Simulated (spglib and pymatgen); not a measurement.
Film: La(SiIr)2, I4/mmm (No. 139), a = b = 4.1299 Å, c = 10.3472 Å, α = β = γ = 90.00°.

Substrate: TiO2, P4₂/mnm (No. 136), a = b = 4.5998 Å, c = 2.9592 Å, α = β = γ = 90.00°; face (100).

### Question
Find a small coincidence cell for low-index faces of La(SiIr)2 on TiO2 (100), and its misfit.

### Answer
One answer among several that fit: lattice matching after Zur and McGill, cells up to 250 Å², about 3 % in length and 1 % in angle, strain as put on the film; geometry alone, chemistry at the interface ignored.

```json
[
 {"film face": "(001)", "film meshes": "8", "substrate meshes": "10", "area (Å²)": "136.1", "side 1 (Å)": "5.92", "side 2 (Å)": "23.00", "angle (°)": "90.0", "strain 1 (%)": "+1.3", "strain 2 (%)": "-1.6"},
 {"film face": "(100)", "film meshes": "none", "substrate meshes": "–", "area (Å²)": "–", "side 1 (Å)": "–", "side 2 (Å)": "–", "angle (°)": "–", "strain 1 (%)": "–", "strain 2 (%)": "–"},
 {"film face": "(110)", "film meshes": "7", "substrate meshes": "16", "area (Å²)": "217.8", "side 1 (Å)": "5.92", "side 2 (Å)": "36.92", "angle (°)": "85.4", "strain 1 (%)": "+1.3", "strain 2 (%)": "+1.6"},
 {"film face": "(101)", "film meshes": "6", "substrate meshes": "10", "area (Å²)": "136.1", "side 1 (Å)": "5.92", "side 2 (Å)": "23.19", "angle (°)": "82.7", "strain 1 (%)": "-0.4", "strain 2 (%)": "-0.8"}
]
```

TiO2: Structure: Materials Project mp-2657, relaxed with DFT.

Structure: Materials Project mp-3585, relaxed with DFT. (spglib and pymatgen; tolerance 0.01 Å.)
